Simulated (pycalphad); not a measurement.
CALPHAD calculation (pycalphad, COST 507 light-alloy database (1999)), 1 atm. The database dates from 1999; later assessments differ in places, in temperatures and in the compounds included. Phase fractions are per mole of atoms.

Problem. Give the equilibrium state of Sn-0.1026Al (wt.%) at 330 K.

Solution. 
```
T = 330.00 K, P = 101325 Pa, N = 1 mol of atoms
G = -16901 J/mol, H = 878 J/mol, S = 53.88 J/(mol K)  (SER reference)
chemical potentials (J/mol): Sn -16935, Al -9379
phase             fraction      x(Sn)      x(Al)
BCT_A5              0.9960     0.9995   0.000463
FCC_A1              0.0040   6.89e-08     1.0000
```

FCC_A1 is fcc; BCT_A5 is bct (Sn).
